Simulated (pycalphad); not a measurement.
An equivalent pycalphad script:

```python
from pycalphad import Database, equilibrium, calculate, variables as v
import numpy as np
db = Database('COST507.tdb')
comps = ['CE', 'AL', 'VA']
phases = ['AL11_CEND3H', 'AL11_CEND3L', 'AL2_CEND', 'AL3_CEND', 'AL_CEND', 'AL_CEND3H', 'AL_CEND3L', 'BCC_A2', 'FCC_A1', 'LIQUID']
eq = equilibrium(db, comps, phases, {v.X('AL'): 0.354, v.T: np.arange(1750, 499, -25), v.P: 101325, v.N: 1}, output=['HM', 'SM'])
```

Computed with pycalphad from the COST 507 light-alloy database (1999), at 1 atm. The data set is of 1999 and partly superseded. Amounts are mole fractions of atoms. Kinetics are ignored, which matters at the lower temperatures.

Results at three of the temperatures:

```
T = 1550.00 K, P = 101325 Pa, N = 1 mol of atoms
G = -149366 J/mol, H = 18099 J/mol, S = 108.04 J/(mol K)  (SER reference)
chemical potentials (J/mol): Ce -158977, Al -131829
phase             fraction      x(Ce)      x(Al)
LIQUID              1.0000     0.6460     0.3540
```

```
T = 1075.00 K, P = 101325 Pa, N = 1 mol of atoms
G = -101167 J/mol, H = -1092 J/mol, S = 93.09 J/(mol K)  (SER reference)
chemical potentials (J/mol): Ce -100632, Al -102145
phase             fraction      x(Ce)      x(Al)
LIQUID              0.9243     0.6579     0.3421
AL_CEND             0.0757     0.5000     0.5000
```

```
T = 600.00 K, P = 101325 Pa, N = 1 mol of atoms
G = -64200 J/mol, H = -24760 J/mol, S = 65.73 J/(mol K)  (SER reference)
chemical potentials (J/mol): Ce -48937, Al -92054
phase             fraction      x(Ce)      x(Al)
AL_CEND3H           0.5840     0.7500     0.2500
AL_CEND             0.4160     0.5000     0.5000
```

Changes of the phase set, refined by bisection:

```
T (K)          phases above         phases below
------  -------------------  -------------------
1099.5               liquid     AL_CEND + liquid
941.2      AL_CEND + liquid  AL_CEND + AL_CEND3H
523.1   AL_CEND + AL_CEND3H  AL_CEND + AL_CEND3L
```

Database names, with the compositions (at.%) that they take in these runs: AL_CEND: Ce 50 Al 50; AL_CEND3H: Ce 75 Al 25; AL_CEND3L: Ce 75 Al 25.
